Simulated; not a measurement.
A set of cells, compared by their band gap.

Cell A: SnS (Pnma), 32 atoms in the cell, the relaxed perfect crystal repeated, atoms not moved again, k-point mesh 2×3×3 on the run's own vectors.

Cell B: a supercell of 32 sites of SnS (Pnma) with one empty Sn site amid 3 S; atoms over 4.5 Å from these centres sit 0.10 Å off their sites on average, so the host itself has distorted; spin state with PBE: run without spin, k-point mesh 2×3×3.
```yaml
crystal:
  lattice:
    - [11.14745, 0.00000, 0.00000]
    - [0.00000, 7.99548, 0.00000]
    - [0.00000, 0.00000, 8.53156]
  atoms:
    - { symbol: Sn, position: [0.61481, 0.12601, 0.19337] }
    - { symbol: Sn, position: [0.87599, 0.37500, 0.44371] }
    - { symbol: Sn, position: [0.12555, 0.13708, 0.06859] }
    - { symbol: S, position: [0.35753, 0.10257, 0.98473] }
    - { symbol: S, position: [0.64502, 0.37500, 0.48474] }
    - { symbol: S, position: [0.18428, 0.37500, 0.26220] }
    - { symbol: S, position: [0.85130, 0.12559, 0.23658] }
    - { symbol: Sn, position: [0.62479, 0.12732, 0.69724] }
    - { symbol: Sn, position: [0.38411, 0.37500, 0.79006] }
    - { symbol: Sn, position: [0.88312, 0.37500, 0.94540] }
    - { symbol: Sn, position: [0.11887, 0.13531, 0.54343] }
    - { symbol: S, position: [0.35780, 0.09413, 0.55280] }
    - { symbol: S, position: [0.64786, 0.37500, 0.98734] }
    - { symbol: S, position: [0.14875, 0.37500, 0.75890] }
    - { symbol: S, position: [0.85777, 0.12552, 0.73804] }
    - { symbol: Sn, position: [0.61481, 0.62399, 0.19337] }
    - { symbol: Sn, position: [0.38547, 0.87500, 0.31676] }
    - { symbol: Sn, position: [0.88042, 0.87500, 0.44298] }
    - { symbol: Sn, position: [0.12555, 0.61292, 0.06859] }
    - { symbol: S, position: [0.35753, 0.64743, 0.98473] }
    - { symbol: S, position: [0.64869, 0.87500, 0.48863] }
    - { symbol: S, position: [0.15200, 0.87500, 0.26659] }
    - { symbol: S, position: [0.85130, 0.62441, 0.23658] }
    - { symbol: Sn, position: [0.62479, 0.62268, 0.69724] }
    - { symbol: Sn, position: [0.33200, 0.87500, 0.77833] }
    - { symbol: Sn, position: [0.87947, 0.87500, 0.95178] }
    - { symbol: Sn, position: [0.11887, 0.61469, 0.54343] }
    - { symbol: S, position: [0.35780, 0.65587, 0.55280] }
    - { symbol: S, position: [0.64396, 0.87500, 0.98633] }
    - { symbol: S, position: [0.11365, 0.87500, 0.75149] }
    - { symbol: S, position: [0.85777, 0.62448, 0.73804] }
```

Cell C: a supercell of 32 sites of SnS (Pnma) with one empty S site amid 3 Sn; spin state with PBE: run without spin, k-point mesh 2×3×3.
```yaml
crystal:
  lattice:
    - [11.14745, 0.00000, 0.00000]
    - [0.00000, 7.99548, 0.00000]
    - [0.00000, 0.00000, 8.53156]
  atoms:
    - { symbol: Sn, position: [0.61772, 0.12465, 0.19290] }
    - { symbol: Sn, position: [0.37756, 0.37500, 0.30356] }
    - { symbol: Sn, position: [0.86407, 0.37500, 0.45989] }
    - { symbol: Sn, position: [0.11982, 0.12382, 0.05589] }
    - { symbol: S, position: [0.35398, 0.12509, 0.01397] }
    - { symbol: S, position: [0.14458, 0.37500, 0.26340] }
    - { symbol: S, position: [0.85111, 0.13147, 0.24170] }
    - { symbol: Sn, position: [0.63109, 0.14615, 0.66482] }
    - { symbol: Sn, position: [0.37660, 0.37500, 0.80690] }
    - { symbol: Sn, position: [0.88145, 0.37500, 0.95308] }
    - { symbol: Sn, position: [0.11506, 0.12843, 0.55611] }
    - { symbol: S, position: [0.35130, 0.12685, 0.51127] }
    - { symbol: S, position: [0.64697, 0.37500, 0.98720] }
    - { symbol: S, position: [0.14380, 0.37500, 0.76480] }
    - { symbol: S, position: [0.85656, 0.12048, 0.74447] }
    - { symbol: Sn, position: [0.61772, 0.62535, 0.19290] }
    - { symbol: Sn, position: [0.37974, 0.87500, 0.30890] }
    - { symbol: Sn, position: [0.88473, 0.87500, 0.43912] }
    - { symbol: Sn, position: [0.11982, 0.62618, 0.05589] }
    - { symbol: S, position: [0.35398, 0.62491, 0.01397] }
    - { symbol: S, position: [0.65081, 0.87500, 0.48203] }
    - { symbol: S, position: [0.14617, 0.87500, 0.26270] }
    - { symbol: S, position: [0.85111, 0.61853, 0.24170] }
    - { symbol: Sn, position: [0.63109, 0.60385, 0.66482] }
    - { symbol: Sn, position: [0.38407, 0.87500, 0.80510] }
    - { symbol: Sn, position: [0.88048, 0.87500, 0.95190] }
    - { symbol: Sn, position: [0.11506, 0.62157, 0.55611] }
    - { symbol: S, position: [0.35130, 0.62315, 0.51127] }
    - { symbol: S, position: [0.64471, 0.87500, 0.99094] }
    - { symbol: S, position: [0.14846, 0.87500, 0.76350] }
    - { symbol: S, position: [0.85656, 0.62952, 0.74447] }
```

All numbers come from an electronic-structure code, plane waves with PAW, its PAW set soft_1, cutoff 420 eV, 500 eV for r2SCAN. The structures are at rest with PBE+D3(BJ), within the held lattices; other levels are single points on them. Neutral cells; Fermi-Dirac smearing of at most 0.05 eV in the solids, energies taken to zero width. The lattices are those relaxed with PBE+D3(BJ), so at other levels the solids can be strained, which adds to the spread. Larger cells are relaxed from a start prepared with the learned potential CHGNet, on a coarser mesh till forces fall under 0.03 eV/Å, which some starts already meet. Cells are local rest points, mostly with their start's symmetry. The runs are scalar-relativistic, without spin-orbit coupling. Values are for these cell sizes. A dispersion term ran beside these levels; it doesn't touch the electrons. Gaps are highest filled to lowest empty Kohn-Sham level on the run's k-point mesh, states of defects and surfaces included; edges off the mesh make the true gap smaller, and under 0.08 eV counts as none; a gap is called direct where the least direct separation is within 0.02 eV of it.

Task: Predict the band gap (eV) of each cell with r2SCAN.

Result: 
```
system  r2SCAN
------  ------
A         0.95
B         0.25
C         0.61
```

With r2SCAN the value is lowest for B and highest for A.

Task: How do the other levels compare?

Result: 
| cell | PBE |
|---|---|
| A | 0.76 |
| B | 0.20 |
| C | 0.46 |

With PBE the value is lowest for B and highest for A.
